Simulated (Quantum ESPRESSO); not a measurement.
# Quadrupole interaction in Ba2SrI6

```
CELL_PARAMETERS angstrom
      8.64324     0.00000     0.00000
     -4.32162     7.48527     0.00000
      0.00000     0.00000     7.35567
ATOMIC_POSITIONS crystal
  Ba 0.33333 0.66667 0.50000
  Ba 0.66667 0.33333 0.50000
  Sr 0.00000 0.00000 0.00000
  I  0.00000 0.67198 0.75906
  I  0.00000 0.32802 0.24094
  I  0.32802 0.32802 0.75906
  I  0.67198 0.67198 0.24094
  I  0.67198 0.00000 0.75906
  I  0.32802 0.00000 0.24094
```
The cell comes from the Materials Project (a computed structure). It is Ba2SrI6 in P-31m; whether this form has been observed was not checked. Stability against distortions was not tested.

Principal values are ordered |Vxx| ≤ |Vyy| ≤ |Vzz|, η = (Vxx − Vyy)/Vzz, and C_Q = eQVzz/h is given by its size. Cores are frozen. Ba, Sr, I had no test against all-electron runs. Spin–orbit coupling is left out, a limit on Ba, I. Where η passes 0.9 the sign of Vzz means little.

Quadrupole moments taken as inputs (sizes, barn, from the tables of PySCF and pymatgen): ¹³⁷Ba 0.245, ⁸⁷Sr 0.305, ¹²⁷I 0.696.

### Question
What do the calculations give at each independent site (field gradients by PBE PAW (JTH datasets; density from pw.x of a modified build of Quantum ESPRESSO, gradients reconstructed from it by a script), 20 Ha, k-mesh 3×3×3 through Γ)?

### Answer
```csv
site,site symmetry,Vzz (a.u.),η_Q,∣C_Q∣ (MHz)
"Ba (atoms 1, 2)",32,0.122,0.00,7.00 (¹³⁷Ba)
Sr (atom 3),-3m,0.097,0.00,6.98 (⁸⁷Sr)
"I (atoms 4, 5, 6, 7, 8, 9)",m,-1.547,1.00,253 (¹²⁷I)
```
